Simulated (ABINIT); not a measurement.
An input for ABINIT 10.8.3 (AlP (F-43m)):

```
acell 3*1.0 Angstrom
rprim 
  -0.000000000000 2.736483713000 2.736483713000
  2.736483713000 -0.000000000000 2.736483713000
  2.736483713000 2.736483713000 -0.000000000000
ntypat 2
znucl 13 15
natom 2
typat 1 2
xred 
  0.000000000000 0.000000000000 0.000000000000
  0.750000000000 0.750000000000 0.750000000000
pp_dirpath "pseudos"
pseudos "Al.upf, P.upf"
ecut 18
ngkpt 4 4 4
nshiftk 1
shiftk 0 0 0
kptopt 1
chksymbreak 0
istwfk *1
occopt 1
irdwfk 1
optdriver 4
nband 307
gwcalctyp 10
ecutsigx 18
symsigma 1
nkptgw 8
kptgw 
  0.0000000000 0.0000000000 0.0000000000
  0.2500000000 0.0000000000 0.0000000000
  0.5000000000 0.0000000000 0.0000000000
  0.2500000000 0.2500000000 0.0000000000
  0.5000000000 0.2500000000 0.0000000000
  -0.2500000000 0.2500000000 0.0000000000
  0.5000000000 0.5000000000 0.0000000000
  -0.2500000000 0.5000000000 0.2500000000
bdgw 
  1 8
  1 8
  1 8
  1 8
  1 8
  1 8
  1 8
  1 8
ecuteps 13.2
irdscr 1
ppmodel 1
irdqps 1
indata_prefix "in"
outdata_prefix "out"
tmpdata_prefix "tmp"
```

```sh
OMP_NUM_THREADS=1 mpirun -n 8 abinit run.abi > log
```

Q: Estimate wall time and host memory on 8 MPI ranks of Arm Neoverse N1, shared host.

It took 26 min; on shared hardware allow 13 min to 52 min. Peak host memory was 2.9 GiB.

[Paths, hosts, dates, memory and timing lines, banners, echoed tables and standing remarks are left out of the program output.]

[Logs are printed without paths, hosts, clocks, repeated set-up lines and the standing remarks that a program may print on its own settings, such as how far it seeks lower states.]

[Runs of the session that timed out or met a known fault of the program may be left out.]

[Hosts, paths, dates, database ids (printed as entryN), source tags and the programs' standing remarks are cut or masked in the printed files.]

[G0W0 gaps are taken among the corrected bands and points alone; a level outside them can change the order at an edge.]

[Where the unnamed code stands beside ABINIT at settings called matched, ABINIT's density can come from a denser mesh and the files from another edition; pairs whose starting gaps differed by over 0.03 eV were left out, so agreement reads better than it is.]
